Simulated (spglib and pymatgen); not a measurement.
A powder of EuSi3Rh is tetragonal.

Simulated powder pattern, Cu Kα, λ = 1.54184 Å (kinematic, ideal powder, no thermal factors, no anomalous dispersion; the 18 strongest lines at most, above 1 %, up to 2θ = 90°):

```json
[
 {"2θ (°)": "17.95", "I/Imax (%)": "17"},
 {"2θ (°)": "22.96", "I/Imax (%)": "39"},
 {"2θ (°)": "30.01", "I/Imax (%)": "58"},
 {"2θ (°)": "34.57", "I/Imax (%)": "100"},
 {"2θ (°)": "35.19", "I/Imax (%)": "60"},
 {"2θ (°)": "42.96", "I/Imax (%)": "48"},
 {"2θ (°)": "46.91", "I/Imax (%)": "6.4"},
 {"2θ (°)": "47.83", "I/Imax (%)": "6.3"},
 {"2θ (°)": "49.26", "I/Imax (%)": "11"},
 {"2θ (°)": "51.03", "I/Imax (%)": "21"},
 {"2θ (°)": "56.27", "I/Imax (%)": "48"},
 {"2θ (°)": "62.37", "I/Imax (%)": "16"},
 {"2θ (°)": "64.66", "I/Imax (%)": "17"},
 {"2θ (°)": "68.86", "I/Imax (%)": "17"},
 {"2θ (°)": "70.75", "I/Imax (%)": "9.6"},
 {"2θ (°)": "73.31", "I/Imax (%)": "11"},
 {"2θ (°)": "73.68", "I/Imax (%)": "14"},
 {"2θ (°)": "88.91", "I/Imax (%)": "14"}
]
```

Q: Index the lines and give the lattice centring and cell parameters.

A: Centring I, a = b = 4.211 Å, c = 9.885 Å, α = β = γ = 90.00°. Lines: 17.95° (002), 22.96° (101), 30.01° (110), 34.57° (103), 35.19° (112), 42.96° (200), 46.91° (202), 47.83° (114), 49.26° (211), 51.03° (105), 56.27° (213), 62.37° (220), 64.66° (116), 68.86° (215), 70.75° (310), 73.31° (303), 73.68° (312), 88.91° (323). The structure behind the pattern has space group I4mm (No. 107); the lines alone need not fix it.

The structure is the DFT-relaxed one (GGA, GGA+U or r2SCAN) of Materials Project entry mp-1068807. (spglib and pymatgen; tolerance 0.01 Å.)
